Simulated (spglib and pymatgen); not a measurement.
Space group P6₃/mmc (No. 194); a = 6.3275 Å, b = 6.3275 Å, c = 4.4959 Å, α = 90.00°, β = 90.00°, γ = 120.00°

```json
[
 {"atom": "Gd", "site": "2d", "symmetry": "-6m2", "x": "0.6667", "y": "0.3333", "z": "0.2500"},
 {"atom": "Ga", "site": "6h", "symmetry": "mm2", "x": "0.1437", "y": "0.2875", "z": "0.2500"}
]
```

Task: Decompose the zone-centre vibrations into irreducible representations and say which are IR or Raman active.

Result: Point group 6/mmm, 8 atoms in the primitive cell, 24 modes. Γ = A1g + A2g + 2B1g + E1g + 3E2g + 2A2u + B1u + B2u + 3E1u + E2u. Acoustic: A2u + E1u. IR active: A2u + 2E1u. Raman active: A1g + E1g + 3E2g. Silent: A2g + 2B1g + B1u + B2u + E2u. (Labels as in phonopy's character tables, standard setting.)

Task: State what symmetry allows for the dielectric, piezoelectric and elastic tensors.

Result: 
* **Point group**: 6/mmm
* **Centre of inversion**: yes
* **Chiral (Sohncke) group**: no
* **Spontaneous polarisation**: forbidden
* **Dielectric tensor**: 2 independent; non-zero ε11, ε22, ε33
* **Piezoelectric tensor**: all zero
* **Elastic tensor**: 5 independent; non-zero C11, C12, C13, C22, C23, C33, C44, C55, C66

(Cartesian frame: a along x, b in the xy plane; Voigt indices.)

Coordinates from mp-865386 of the Materials Project (computed, not measured). Worked out with spglib and pymatgen to 0.01 Å.
